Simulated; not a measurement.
A run for the program: R-B3LYP/def2-TZVPP on CH6O2Si (SMILES CO[SiH2]O), a point of a torsion scan.

Input for the program:
```yaml
crystal:
  periodic: [false, false, false]
  atoms:
    - {symbol: C, position_ang: [1.38951072, -0.32061033, 0.08278736]}
    - {symbol: O, position_ang: [0.89556372, 0.98142749, 0.18787989]}
    - {symbol: Si, position_ang: [0.59930775, 2.07819759, -0.95516599]}
    - {symbol: O, position_ang: [1.81890352, 2.01180509, -2.03712026]}
    - {symbol: H, position_ang: [1.91213362, -0.47578546, -0.86194033]}
    - {symbol: H, position_ang: [2.07979636, -0.49415652, 0.91039179]}
    - {symbol: H, position_ang: [0.56321012, -1.03394601, 0.15145704]}
    - {symbol: H, position_ang: [-0.65086871, 1.81520835, -1.67339258]}
    - {symbol: H, position_ang: [0.59669564, 3.30574052, -0.17865790]}
    - {symbol: H, position_ang: [1.84819820, 2.59771759, -2.78635388]}
basis:
  gaussian:
    orbitals: def2-TZVPP
hamiltonian:
  xc: {name: B3LYP}
scf: {lower_state_search: off}
```

The head of its log:

```
WARN dft: RAYON_NUM_THREADS=1 ignored (pool sized by the plan → 1); use --threads N
Functional definition: B3LYP
these checks for a lower state are left out or cut short: stability, starts, cluster_reference, orbital_swaps, neighbouring_geometries, increment
integrals: 0.12 GiB planned
1127 factors; their error is unknown
mean field: 1.12 GiB planned
mean field evaluation 1: about -13101.9002 eV, gradient 7.7e1 eV
mean field evaluation 2: about -13082.3575 eV, gradient 1.3e2 eV
```

### Question
Predict the final total energy.

### Answer
-481.8534 hartree.
